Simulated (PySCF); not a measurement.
Gas-phase reaction: C2H5F + 3 C3H4 (cyclic) → CH2F + 5 C2H3 (vinyl)

Energies from PySCF (xtb for GFN2), thermal terms from the rigid-rotor harmonic-oscillator model, ideal gas at 1 bar. † marks an energy on the PBE0/def2-TZVP geometry and frequencies; other levels use their own. 6-31G* has spherical d functions here. Open shells (unrestricted): CH2F (multiplicity 2), C2H3 (vinyl) (multiplicity 2); the rest are closed-shell singlets. GFN2 has no spin-polarisation term. B3LYP is the form with VWN-RPA correlation. CH2F: computed as isolated molecules; such fragments, hydroxides, amides, oligomers or adducts are transient or little studied in the gas. The harmonic model lacks anharmonicity and excited electronic states, which grow with temperature; levels with a mode under 35 cm⁻¹ are left out. Internal rotation in C2H5F is treated as a harmonic vibration of one conformer, which makes the entropy rough.

```tsv
level	ΔE electronic, kJ	ΔH°(298 K), kJ	ΔS°(298 K), J/K	ΔG°(800 K), kJ
B3LYP/6-31G*	906	847	412	510
BLYP/def2-TZVP†	814	755	413	416
GFN2-xTB	1309	1241	416	899
PBE/def2-SVP	982	924	415	584
r2SCAN/def2-TZVP†	844	786	413	447
```
ΔH° is lowest at BLYP/def2-TZVP† and highest at GFN2-xTB. No reference value is set beside these.
